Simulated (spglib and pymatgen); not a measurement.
Ba$_{5}$Sn$_{3}$: one structure

Space group I4/mcm (No. 140); a = b = 9.0857 Å, c = 17.2717 Å, α = β = γ = 90.00°

```
atom  site  symmetry       x       y       z
----  ----  --------  ------  ------  ------
Ba     16l       ..m  0.1801  0.3199  0.1417
Ba      4c     4/m..  0.0000  0.0000  0.0000
Sn      4a       422  0.0000  0.0000  0.2500
Sn      8h      m.2m  0.3857  0.1143  0.0000
```

Which reflections appear in the electron diffraction pattern down [110]?

one of each Friedel pair, out to 0.47 1/Å (kinematic intensities, thin crystal, no double diffraction; above 0.5 % of the strongest):

| hkl | g (1/Å) | d (Å) | I (%) |
|---|---|---|---|
| 002 | 0.116 | 8.636 | 11 |
| 1 -1 2 | 0.194 | 5.155 | 1.9 |
| 1 -1 -2 | 0.194 | 5.155 | 1.9 |
| 004 | 0.232 | 4.318 | 0.9 |
| 1 -1 4 | 0.279 | 3.584 | 15 |
| 1 -1 -4 | 0.279 | 3.584 | 15 |
| 2 -2 0 | 0.311 | 3.212 | 62 |
| 006 | 0.347 | 2.879 | 75 |
| 1 -1 6 | 0.381 | 2.627 | 5.5 |
| 1 -1 -6 | 0.381 | 2.627 | 5.5 |
| 2 -2 4 | 0.388 | 2.577 | 0.5 |
| 2 -2 -4 | 0.388 | 2.577 | 0.5 |
| 008 | 0.463 | 2.159 | 100 |
| 2 -2 6 | 0.466 | 2.144 | 3.2 |
| 2 -2 -6 | 0.466 | 2.144 | 3.2 |
| 3 -3 0 | 0.467 | 2.142 | 15 |

Coordinates from mp-17325 of the Materials Project (computed, not measured). Analysis: spglib and pymatgen, 0.01 Å.
